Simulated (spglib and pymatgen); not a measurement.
Li2VCrP2H2O10: triclinic, a = 5.1659 Å, b = 5.4269 Å, c = 7.3967 Å, α = 106.65°, β = 109.03°, γ = 97.89°.

Question: Give the spacings of the planes (312) and (-1 3 3) and the angle between them.

Answer: d(312) = 1.123 Å, d(-1 3 3) = 1.226 Å, angle between normals 57.2°; both lie in the zone [-3 -11 10].

Question: Compute d for (121) and (102) and their interplanar angle.

Answer: d(121) = 1.722 Å, d(102) = 2.305 Å, angle between normals 39.8°; both lie in the zone [4 -1 -2].

Question: Compute d for (3 -2 2) and (-1 1 2) and their interplanar angle.

Answer: d(3 -2 2) = 1.302 Å, d(-1 1 2) = 2.585 Å, angle between normals 97.4°; both lie in the zone [-6 -8 1].

The structure is the DFT-relaxed one (GGA, GGA+U or r2SCAN) of Materials Project entry mp-753660. Analysis: spglib and pymatgen, 0.01 Å.
